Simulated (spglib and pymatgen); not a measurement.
La2InRh2 in P4/mbm

Space group P4/mbm (No. 127); a = b = 7.6814 Å, c = 3.9691 Å, α = β = γ = 90.00°

| atom | site | symmetry | x | y | z |
|---|---|---|---|---|---|
| La | 4h | m.2m | 0.1714 | 0.3286 | 0.5000 |
| In | 2a | 4/m.. | 0.0000 | 0.0000 | 0.0000 |
| Rh | 4g | m.2m | 0.3653 | 0.1347 | 0.0000 |

In the conventional cell, repeated periodically, the Rh atom at (0.3653, 0.1347, 0.0000) of the first cell is removed; no atom relaxes.

Problem. Give the symmetry of the changed crystal and its independent sites.

Solution. Orthorhombic, point group mm2 (order 4, from 16), Pearson symbol oS18. Geometry alone; nothing is said of energy. Sites in one of the equivalent settings:

Space group Amm2 (No. 38); a = 3.969 Å, b = 10.863 Å, c = 10.863 Å, α = 90.00°, β = 90.00°, γ = 90.00°

| atom | site | symmetry | x | y | z |
|---|---|---|---|---|---|
| La | 2b | mm2 | 0.5000 | 0.5000 | 0.1714 |
| La | 2b | mm2 | 0.5000 | 0.5000 | 0.8286 |
| La | 4e | m.. | 0.5000 | 0.3286 | 0.5000 |
| In | 4d | m.. | 0.0000 | 0.2500 | 0.2500 |
| Rh | 4d | m.. | 0.0000 | 0.3653 | 0.0000 |
| Rh | 2a | mm2 | 0.0000 | 0.0000 | 0.1346 |

Coordinates from mp-20907 of the Materials Project (computed, not measured). Analysis: spglib and pymatgen, 0.01 Å.
